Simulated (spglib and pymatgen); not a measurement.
ErMn6(Sn2Ge)2: hexagonal, a = 5.3464 Å, b = 5.3464 Å, c = 8.6646 Å, α = 90.00°, β = 90.00°, γ = 120.00°.

Task: Give the spacings of the planes (2 -1 3) and (-1 1 2) and the angle between them.

Result: d(2 -1 3) = 1.962 Å, d(-1 1 2) = 3.163 Å, angle between normals 86.5°; both lie in the zone [-5 -7 1].

Task: Compute d for (3 -1 3) and (3 3 -2) and their interplanar angle.

Result: d(3 -1 3) = 1.497 Å, d(3 3 -2) = 0.873 Å, angle between normals 63.6°; both lie in the zone [-7 15 12].

Task: Give the spacings of the planes (2 -2 3) and (-1 2 3) and the angle between them.

Result: d(2 -2 3) = 1.806 Å, d(-1 2 3) = 1.962 Å, angle between normals 94.1°; both lie in the zone [-12 -9 2].

Coordinates from mp-1213028 of the Materials Project (computed, not measured). By spglib and pymatgen, symprec 0.01 Å.
